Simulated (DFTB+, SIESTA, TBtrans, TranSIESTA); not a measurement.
# GFN1-xTB against a PBE, DZP reference: molecules between atomic chains

How far does the conductance move between the reference level (PBE, DZP, open boundaries) and GFN1-xTB?

**Method.** SIESTA 5.4.2 with TranSIESTA and TBtrans: numerical atomic orbitals, PseudoDojo norm-conserving files converted to PSML, energy shift 0.01 Ry unless named, half-infinite leads by self-energies, 300 K. The conductance is the thermal mean of T(E) in units of G0 = 2e²/h for one cell. Reference: PBE, DZP, open boundaries. Compared level: the GFN1-xTB Hamiltonian of a periodic cell by DFTB+ 25.1, leads attached in a script. Both levels of a row ran on one geometry, relaxed or as built as listed.

Results:

| row | junction | relaxed | channels of the lead, reference | G (G0), reference | G (G0), GFN1-xTB | ratio | r.m.s. difference of T(E), ±0.6 eV | core-min, reference |
| --- | --- | --- | --- | --- | --- | --- | --- | --- |
| 1 | pyrimidinedithiolate between two Pt chains | partly | 4.00 | 0.862 | 0.448 | 0.519 | 0.32 | 3.4 |
| 2 | phenylene between two Au chains | no | 1.00 | 0.750 | 0.857 | 1.14 | 0.59 | 2.2 |
| 3 | phenylene between two C chains | no | 2.00 | 0.506 | 0.345 | 0.682 | 0.16 | 0.90 |
| 4 | thiophenedithiolate between two C chains | no | 2.00 | 0.372 | 0.151 | 0.405 | 0.20 | 1.5 |
| 5 | furandithiolate between two C chains | yes | 2.00 | 0.181 | 0.0585 | 0.323 | 0.15 | 3.4 |
| 6 | 1,3-diethynylbenzene between two C chains | yes | 2.00 | 0.00878 | 0.00373 | 0.425 | 0.0073 | 2.7 |
| 7 | 1,3-benzenedithiolate between two C chains | no | 2.00 | 0.00690 | 0.00322 | 0.466 | 0.0082 | 2.2 |
| 8 | 2,7-naphthalenedithiolate between two C chains | no | 2.00 | 0.00148 | 3.73e−4 | 0.252 | 0.0022 | 1.3 |

**Answer.** 0 of the 8 junctions come within 10 % of PBE with DZP, and 3 within a factor of 2. The geometric mean of the ratios, exp of the mean of their logarithms, is exp(−0.742) = 0.476, so GFN1-xTB leans low here: 7 of 8 ratios lie on that side of 1; without the row that departs most the mean is 0.522. The largest departure in the logarithm is row 8 (2,7-naphthalenedithiolate between two C chains), a ratio of 0.252. For the 4 junctions whose T(E_F) is under a tenth of their lead's channels the median departure is a factor of 2.70, for the other 4 a factor of 1.68. The level serves for the order of magnitude, not for 10 %.

**Limits.** DZP is a reference here, not the truth: the basis is incomplete, most of all across vacuum, semilocal functionals misplace levels, and spin-orbit coupling is left out. No row is spin-polarised, though low-coordinated Pt can carry moments. Times come from shared hosts. Of the 296 sessions of this class, the number left out whole is 172, for an early edition of the runs, faulty files, no convergence, a gapped lead or one at a band edge, G over 15 % from T(E_F), a Fermi level near vacuum, forces over 9 eV/Å or a relaxation far from its end, over 0.1 electron out of balance, couplings past the next layer or a poor join to the electrodes, a rerun that disagreed, or no guest. 89 sessions, partly the same, have records that are kept apart from joined tables.

Wall times in the study that this comes from, which may hold more runs than are used here, on shared hosts:

| program | run | level | formula | atoms | k-mesh | basis | transverse mesh | hardware | runs | wall time |
| --- | --- | --- | --- | --- | --- | --- | --- | --- | --- | --- |
| SIESTA | SCF | PBE | Pt; C | 4 to 6 | 1×1×2 | DZP | 1×1 | 2 MPI ranks of Intel Xeon 6975P-C (Granite Rapids) | 2 | 10 to 14 s each |
| TranSIESTA | SCF | PBE | HPt6C2SN; H2C20S2O | 22 to 25 | 1×1×2 | DZP | 1×1 | 2 MPI ranks of Intel Xeon 6975P-C (Granite Rapids) | 2 | 84 to 85 s each |
| TBtrans | transmission | PBE | HPt6C2SN; H2C20S2O | 22 to 25 | 1×1×2 | DZP | 1×1 | 2 MPI ranks of Intel Xeon 6975P-C (Granite Rapids) | 2 | 3.4 to 5.9 s each |
| SIESTA | SCF | PBE | Au | 3 | 1×1×2 | DZP | 1×1 | 2 MPI ranks of AMD EPYC 7R43 (Zen 3) | 1 | 8.4 s |
| TranSIESTA | SCF | PBE | H2Au5C3 | 20 | 1×1×2 | DZP | 1×1 | 2 MPI ranks of AMD EPYC 7R43 (Zen 3) | 1 | 54 s |
| TBtrans | transmission | PBE | H2Au5C3 | 20 | 1×1×2 | DZP | 1×1 | 2 MPI ranks of AMD EPYC 7R43 (Zen 3) | 1 | 2.6 s |
| SIESTA | SCF | PBE | C | 6 | 1×1×2 | DZP | 1×1 | 1 thread of Intel Xeon 6975P-C (Granite Rapids) | 1 | 4.9 s |
| TranSIESTA | SCF | PBE | H2C11 | 26 | 1×1×2 | DZP | 1×1 | 1 thread of Intel Xeon 6975P-C (Granite Rapids) | 1 | 43 s |
| TBtrans | transmission | PBE | H2C11 | 26 | 1×1×2 | DZP | 1×1 | 1 thread of Intel Xeon 6975P-C (Granite Rapids) | 1 | 6.1 s |
| SIESTA | SCF | PBE | C | 6 | 1×1×2 | DZP | 1×1 | 2 MPI ranks of Intel Xeon Platinum 8559C (Emerald Rapids) | 1 | 5.1 s |
| TranSIESTA | SCF | PBE | H2C20S3 | 25 | 1×1×2 | DZP | 1×1 | 2 MPI ranks of Intel Xeon Platinum 8559C (Emerald Rapids) | 1 | 37 s |
| TBtrans | transmission | PBE | H2C20S3 | 25 | 1×1×2 | DZP | 1×1 | 2 MPI ranks of Intel Xeon Platinum 8559C (Emerald Rapids) | 1 | 4.6 s |
| SIESTA | relaxation | PBE | H2C20S2O | 25 | 1×1×4 | DZP | – | 2 MPI ranks of Intel Xeon 6975P-C (Granite Rapids) | 1 | 7.6 min |
| SIESTA | relaxation | PBE | H2C13 | 30 | 1×1×4 | DZP | – | 2 MPI ranks of Intel Xeon Platinum 8375C at 2.90GHz (Ice Lake) | 1 | 7 min |
| SIESTA | SCF | PBE | C | 6 | 1×1×2 | DZP | 1×1 | 2 MPI ranks of Intel Xeon Platinum 8375C at 2.90GHz (Ice Lake) | 1 | 7.1 s |
| TranSIESTA | SCF | PBE | H2C13 | 30 | 1×1×2 | DZP | 1×1 | 2 MPI ranks of Intel Xeon Platinum 8375C at 2.90GHz (Ice Lake) | 1 | 66 s |
| TBtrans | transmission | PBE | H2C13 | 30 | 1×1×2 | DZP | 1×1 | 2 MPI ranks of Intel Xeon Platinum 8375C at 2.90GHz (Ice Lake) | 1 | 6.6 s |
| SIESTA | SCF | PBE | C | 6 | 1×1×2 | DZP | 1×1 | 1 thread of Intel Xeon Platinum 8488C (Sapphire Rapids) | 1 | 15 s |
| TranSIESTA | SCF | PBE | H2C11S | 28 | 1×1×2 | DZP | 1×1 | 1 thread of Intel Xeon Platinum 8488C (Sapphire Rapids) | 1 | 1.8 min |
| TBtrans | transmission | PBE | H2C11S | 28 | 1×1×2 | DZP | 1×1 | 1 thread of Intel Xeon Platinum 8488C (Sapphire Rapids) | 1 | 15 s |
| SIESTA | SCF | PBE | C | 6 | 1×1×2 | DZP | 1×1 | 1 thread of AMD EPYC 9R45 (Zen 5) | 1 | 6.8 s |
| TranSIESTA | SCF | PBE | H3C13S | 34 | 1×1×2 | DZP | 1×1 | 1 thread of AMD EPYC 9R45 (Zen 5) | 1 | 65 s |
| TBtrans | transmission | PBE | H3C13S | 34 | 1×1×2 | DZP | 1×1 | 1 thread of AMD EPYC 9R45 (Zen 5) | 1 | 5.8 s |

Each time is that of one step. Some steps read the files of earlier runs, which need not all be listed here.
